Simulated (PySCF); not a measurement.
Gas-phase reaction: 2 SN ⇌ S₂ + N₂

Method: PySCF energies (xtb for GFN2) plus ideal-gas RRHO corrections (1 bar). The comparison is the NASA 1993 polynomial table, which mixes measured and estimated data. After a fit of one offset per element over all species, the range-separated, M06-2X, PBE0/def2-QZVP and CCSD(T)/def2-TZVPP enthalpies, where run, lie to one side of the table for SN (+28 kJ/mol): a fault of the table's entry, another state or a shared error of the levels is possible; this was not checked at source. † marks an energy on the PBE0/def2-TZVP geometry and frequencies; other levels use their own. Open shells (unrestricted): SN (multiplicity 2, electronic degeneracy 4), S₂ (multiplicity 3); the rest are closed-shell singlets. GFN2 has no spin-polarisation term. Spin-orbit splitting is ignored; it lowers the true energy and changes the entropy of SN. B3LYP is the form with VWN-RPA correlation. For this reaction the table lies outside the span of B3LYP, M06-2X, PBE0, r2SCAN, ωB97M-V, ωB97X-V in their largest bases here; which side is off was not settled. The harmonic model lacks anharmonicity and excited electronic states, which grow with temperature; levels with a mode under 35 cm⁻¹ are left out. The table's entry may be an old estimate for SN, S₂ (not checked at source).

ΔH° and ΔS° at 298 K: table -399 kJ, -24 J/K; B3LYP/def2-TZVP† -430 kJ, -27 J/K; BLYP/def2-TZVP† -408 kJ, -27 J/K; GFN2-xTB -250 kJ, -26 J/K; M06-2X/def2-TZVP† -460 kJ, -27 J/K; PBE/def2-SVP -446 kJ, -26 J/K.

### Question
With the heat capacities included, give log10 K at 500, 1400, 1800, 2000, 2500 K for each.

### Answer
```json
[
 {"T (K)": "500", "table": "40.4", "B3LYP/def2-TZVP†": "43.5", "BLYP/def2-TZVP†": "41.2", "GFN2-xTB": "24.7", "M06-2X/def2-TZVP†": "46.7", "PBE/def2-SVP": "45.2"},
 {"T (K)": "1400", "table": "13.5", "B3LYP/def2-TZVP†": "14.7", "BLYP/def2-TZVP†": "13.8", "GFN2-xTB": "8.0", "M06-2X/def2-TZVP†": "15.8", "PBE/def2-SVP": "15.3"},
 {"T (K)": "1800", "table": "10.2", "B3LYP/def2-TZVP†": "11.1", "BLYP/def2-TZVP†": "10.4", "GFN2-xTB": "5.9", "M06-2X/def2-TZVP†": "12.0", "PBE/def2-SVP": "11.5"},
 {"T (K)": "2000", "table": "9.0", "B3LYP/def2-TZVP†": "9.8", "BLYP/def2-TZVP†": "9.3", "GFN2-xTB": "5.2", "M06-2X/def2-TZVP†": "10.6", "PBE/def2-SVP": "10.2"},
 {"T (K)": "2500", "table": "7.0", "B3LYP/def2-TZVP†": "7.6", "BLYP/def2-TZVP†": "7.1", "GFN2-xTB": "3.9", "M06-2X/def2-TZVP†": "8.2", "PBE/def2-SVP": "7.9"}
]
```
Ten kJ in ΔG° is worth 1.04 decades in K at 500 K and 0.21 at 2500 K. Holding ΔH° and ΔS° at their 298 K values would give 7.1 (table), 7.6 (B3LYP/def2-TZVP†), 7.1 (BLYP/def2-TZVP†) at 2500 K.
